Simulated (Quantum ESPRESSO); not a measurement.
Quantum ESPRESSO run on In2Si2O7 (P1, 22 atoms in the cell): self-consistent single point

Method: PBEsol, GBRV 1.5 ultrasoft (PBESOL) pseudopotentials (plane waves; Quantum ESPRESSO 7.5).

The input file:

```fortran
&control
   calculation = 'scf'
   prefix = 'In2Si2O7'
   outdir = './out'
   pseudo_dir = './'
   tprnfor = .true.
   tstress = .true.
/
&system
   ibrav = 0
   nat = 22
   ntyp = 3
   ecutwfc = 40
   ecutrho = 200
   occupations = 'smearing'
   smearing = 'gaussian'
   degauss = 0.000734986
/
&electrons
   conv_thr = 1.0d-9
/
ATOMIC_SPECIES
In   114.8180  in_pbesol_v1.4.uspp.F.UPF
Si    28.0850  si_pbesol_v1.uspp.F.UPF
O     15.9990  o_pbesol_v1.2.uspp.F.UPF
CELL_PARAMETERS angstrom
   0.0000000000     4.7734350000     4.7734350000
   4.7734350000     0.0000000000     4.7734350000
   4.7734350000     4.7734350000     0.0000000000
ATOMIC_POSITIONS crystal
In    0.6281800000    0.6242040000    0.6230650000
In    0.1218010000    0.6243750000    0.6258420000
In    0.6246660000    0.6201460000    0.1276070000
In    0.6304640000    0.1212320000    0.6227390000
Si    0.1237090000    0.1270760000    0.1247550000
Si    0.6189020000    0.1199820000    0.1322740000
Si    0.1223450000    0.1310290000    0.6245540000
Si    0.1294280000    0.6251440000    0.1207390000
O     0.1991390000    0.1998970000    0.8009350000
O     0.4465800000    0.4496510000    0.0510990000
O     0.7939230000    0.8117270000    0.1959970000
O     0.0542920000    0.0482090000    0.4468310000
O     0.8064510000    0.1918480000    0.1943810000
O     0.0512490000    0.4495960000    0.4473970000
O     0.1926450000    0.7980630000    0.8094880000
O     0.4493240000    0.0573030000    0.0488510000
O     0.1950110000    0.8066720000    0.1932150000
O     0.4433680000    0.0518290000    0.4493100000
O     0.8075520000    0.1946370000    0.8051430000
O     0.0552630000    0.4499460000    0.0553190000
O     0.5047480000    0.4981610000    0.4970610000
O     0.7509610000    0.7492700000    0.7533970000
K_POINTS automatic
3 3 3  1 1 1
```

Log, with long lists cut:

```
     G-vector sticks info
     --------------------
     sticks:   dense  smooth     PW     G-vecs:    dense   smooth      PW
     Sum        2233    1789    511                70049    50237    7631

     bravais-lattice index     =            0
     lattice parameter (alat)  =      12.7569  a.u.
     unit-cell volume          =    1467.9783 (a.u.)^3
     number of atoms/cell      =           22
     number of atomic types    =            3
     number of electrons       =       152.00
     number of Kohn-Sham states=           91
     kinetic-energy cutoff     =      40.0000  Ry
     charge density cutoff     =     200.0000  Ry
     scf convergence threshold =      1.0E-09
     mixing beta               =       0.7000
     number of iterations used =            8  plain     mixing
     Exchange-correlation= SLA  PW   PSX  PSC
                           (   1   4  10   8   0   0   0)

     crystal axes: (cart. coord. in units of alat)
               a(1) = (   0.000000   0.707107   0.707107 )
               a(2) = (   0.707107   0.000000   0.707107 )
               a(3) = (   0.707107   0.707107   0.000000 )

     reciprocal axes: (cart. coord. in units 2 pi/alat)
               b(1) = ( -0.707107  0.707107  0.707107 )
               b(2) = (  0.707107 -0.707107  0.707107 )
               b(3) = (  0.707107  0.707107 -0.707107 )

     ./in_pbesol_v1.4.uspp.F.UPF
     Pseudo is Ultrasoft + core correction, Zval = 13.0
     Using radial grid of  889 points,  6 beta functions with:
     Q(r) pseudized with  6 coefficients,  rinner =    1.400   1.400   1.400
                                                       1.400   1.400

     ./si_pbesol_v1.uspp.F.UPF
     Pseudo is Ultrasoft + core correction, Zval =  4.0
     Using radial grid of  899 points,  6 beta functions with:
     Q(r) pseudized with  8 coefficients,  rinner =    0.900   0.900   0.900
   [... lines left out ...]
        15        O      tau(  15) = (   1.1367102   0.7086150   0.7005363  )
        16        O      tau(  16) = (   0.0750622   0.3522629   0.3582394  )
        17        O      tau(  17) = (   0.7070269   0.2745172   0.7082968  )
        18        O      tau(  18) = (   0.3543588   0.6312187   0.3501572  )
        19        O      tau(  19) = (   0.7069512   1.1403476   0.7086546  )
        20        O      tau(  20) = (   0.3572763   0.0781933   0.3572367  )
        21        O      tau(  21) = (   0.7037282   0.7083859   0.7091638  )
        22        O      tau(  22) = (   1.0625460   1.0637417   1.0608235  )

     number of k points=    56  Gaussian smearing, width (Ry)=  0.0007
                       cart. coord. in units 2pi/alat
        k(    1) = (   0.1178511   0.1178511   0.1178511), wk =   0.0370370
        k(    2) = (  -0.3535534  -0.3535534   0.5892557), wk =   0.0370370
        k(    3) = (  -0.1178511  -0.1178511   0.3535534), wk =   0.0370370
   [... 53 lines left out ...]

     Dense  grid:    70049 G-vectors     FFT dimensions: (  60,  60,  60)

     Smooth grid:    50237 G-vectors     FFT dimensions: (  54,  54,  54)

     Initial potential from superposition of free atoms

     starting charge     145.9974, renormalised to     152.0000
     Self-consistent Calculation

     iteration #  1     ecut=    40.00 Ry     beta= 0.70
     Davidson diagonalization with overlap
     ethr =  1.00E-02,  avg # of iterations =  3.8

     total energy              =   -1022.16905205 Ry
     estimated scf accuracy    <       3.56714251 Ry

     iteration #  2     ecut=    40.00 Ry     beta= 0.70
     Davidson diagonalization with overlap
     ethr =  2.35E-03,  avg # of iterations =  2.7

     total energy              =   -1022.76446007 Ry
     estimated scf accuracy    <       4.04600927 Ry

     iteration #  3     ecut=    40.00 Ry     beta= 0.70
     Davidson diagonalization with overlap
     ethr =  2.35E-03,  avg # of iterations =  2.0

     total energy              =   -1023.64114234 Ry
     estimated scf accuracy    <       0.55043404 Ry

   [... 8 blocks of this kind left out ...]

     iteration # 12     ecut=    40.00 Ry     beta= 0.70
     Davidson diagonalization with overlap
     ethr =  7.98E-12,  avg # of iterations =  2.1

     total energy              =   -1023.74669362 Ry
     estimated scf accuracy    <          6.5E-09 Ry

     iteration # 13     ecut=    40.00 Ry     beta= 0.70
     Davidson diagonalization with overlap
     ethr =  4.30E-12,  avg # of iterations =  2.0
     End of self-consistent calculation

          k = 0.1179 0.1179 0.1179 (  6252 PWs)   bands (ev):

   -10.0527  -9.5433  -8.7844  -8.3128  -8.1522  -8.1050  -7.7214  -7.6802
    -7.5064  -7.4698  -7.4326  -7.0699  -6.5979  -6.5657  -3.6716  -3.6571
    -3.5913  -3.1988  -3.1911  -3.1684  -3.1595  -3.1486  -3.0716  -3.0619
    -3.0603  -2.9517  -2.9450  -2.9333  -2.9202  -2.9072  -2.8968  -2.8245
    -2.8128  -1.8545   1.9139   1.9796   2.0248   3.5263   3.5572   3.6486
     3.7100   3.8053   4.0517   4.0896   4.3442   4.3723   4.5681   5.3109
     5.5462   5.5906   5.7371   6.8660   6.9249   7.1232   7.1651   7.2532
     7.3505   7.4905   7.7706   7.8264   7.8682   7.8936   8.0366   8.0891
     8.2227   8.3448   8.4279   8.5003   8.8148   8.8455   8.8584   9.0321
     9.1113   9.4488   9.5039   9.5545  12.0968  14.3294  14.6507  14.7360
    16.0218  16.1901  17.4542  17.6323  17.6614  18.1563  18.2642  18.8705
    18.9913  19.1445  20.5522

          k =-0.3536-0.3536 0.5893 (  6260 PWs)   bands (ev):

    -9.7042  -9.4441  -9.0423  -8.8401  -8.4102  -8.2934  -7.6736  -7.5908
    -7.3685  -7.3213  -7.2057  -6.7555  -6.6870  -6.6385  -3.5980  -3.5783
    -3.3830  -3.2201  -3.1983  -3.1305  -3.1265  -3.1030  -3.0730  -3.0619
    -3.0567  -3.0098  -2.9733  -2.9571  -2.9394  -2.9117  -2.8867  -2.8819
    -2.8427  -2.1267   1.4381   1.7260   2.2869   3.2552   3.8093   3.8753
     4.0002   4.1199   4.1988   4.4677   4.6402   4.7165   4.9162   5.3866
     5.4975   5.6666   5.9762   6.0143   6.2417   6.3748   6.7810   6.9270
     6.9823   7.0446   7.3416   7.7094   7.8581   8.0016   8.0566   8.1839
     8.2607   8.3182   8.4346   8.5199   8.6845   9.0528   9.1195   9.1446
     9.3059   9.4903   9.5621   9.8046  13.3550  14.1370  14.9839  15.1031
    16.8880  17.2722  17.4256  17.8732  17.9404  18.1904  18.2878  18.6637
    18.7404  18.8115  19.6561

   [... 54 blocks of this kind left out ...]

     the Fermi energy is    11.0287 ev

!    total energy              =   -1023.74669363 Ry
     estimated scf accuracy    <          2.7E-10 Ry
     smearing contrib. (-TS)   =      -0.00000000 Ry
   [... lines left out ...]
     atom   10 type  3   force =    -0.00663494    0.02251712   -0.00989487
     atom   11 type  3   force =    -0.03036566    0.04302481   -0.01008279
     atom   12 type  3   force =     0.01403625    0.00328458    0.01506271
     atom   13 type  3   force =     0.02032262   -0.00322841    0.00244292
     atom   14 type  3   force =    -0.00846378   -0.00640083    0.00613959
     atom   15 type  3   force =    -0.00119145   -0.02614167    0.03855659
     atom   16 type  3   force =     0.01059541   -0.01706711   -0.02207224
     atom   17 type  3   force =    -0.00335521    0.00715955   -0.00030716
     atom   18 type  3   force =     0.01011246   -0.00593861    0.00089011
     atom   19 type  3   force =     0.00245668   -0.01360714    0.00181070
     atom   20 type  3   force =    -0.01605224   -0.00133466   -0.03416001
     atom   21 type  3   force =     0.01288319   -0.00032104   -0.01747761
     atom   22 type  3   force =    -0.00407850   -0.00923445   -0.01287326

     Total force =     0.125951     Total SCF correction =     0.000024

          total   stress  (Ry/bohr**3)                   (kbar)     P=      -77.45
  -0.00052402   0.00000207  -0.00001251          -77.09        0.30       -1.84
   0.00000207  -0.00048521  -0.00002857            0.30      -71.38       -4.20
  -0.00001251  -0.00002857  -0.00057019           -1.84       -4.20      -83.88

   JOB DONE.
```

The run converged in 13 iterations.

The starting cell comes from a database of computed structures (which also holds hypothetical and non-ambient phases and stackings), without a prior relaxation at this level. Its atoms were displaced at random from the sites of space group no. 227. With a pressure of about -8 GPa the cell is away from its equilibrium volume at this level. Forces in this geometry exceed 1 eV/Å.

Cost on one core of a shared machine: roughly 10 min.
